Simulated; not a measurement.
## Sensitivity of a calculation on a sheet of SnC (2 atoms in the cell) to its settings

```xyz
2
Lattice="3.7669 0.0000 0.0000 -1.8834 3.2622 0.0000 0.0000 0.0000 14.0000" Properties=species:S:1:pos:R:3 pbc="T T T"
Sn     1.8834     1.0874     7.0000
C      0.0000     2.1748     7.0000
```

Base run A: the program with revPBE, default PAW files made with PBE, self-consistent single point.

Its settings: kpoints.mp_grid.grid = 8 8 1; hamiltonian.xc = revpbe; hamiltonian.pseudopotentials = {kind: paw} (the program's default PAW files); scf.occupations.method = fermi_dirac; scf.occupations.width = 0.1 eV.

The starting cell was generated: these elements placed on a structure prototype, without a prior relaxation; it need not be a known phase or ordering of this composition.

ΔF is the free energy per atom less that of run A. 

Run A gave: k-points 10; valence electrons 18.

Runs:
- B: crystal.symmetry.detect: default → false
- C: 2 x 2 x 1 supercell, mesh divided to match; kpoints.mp_grid.grid: 8 8 1 → 4 4 1
- D: efield.axis: default → 3; efield.dipole_correction: default → true
- E: kpoints.mp_grid.grid: 8 8 1 → 10 10 1; scf.occupations.width: 0.1 eV → 0.3 eV
- F: scf.eigensolver.kind: default (the program chose band_cg) → davidson
- G: scf.mixing.algorithm: default (the program chose MSR1) → broyden; scf.mixing.beta: default → 0.3

What does run E change against A?

The free energy falls by 17.2 meV/atom.

```
run  ΔF (meV/atom)  k-points  valence electrons
---  -------------  --------  -----------------
A             0.00        10                 18
B             0.00        34                 18
C             0.00         4                 72
D             0.00        10                 18
E            -17.2        14                 18
F             0.00        10                 18
G             0.00        10                 18
```

Keys are those of the program.
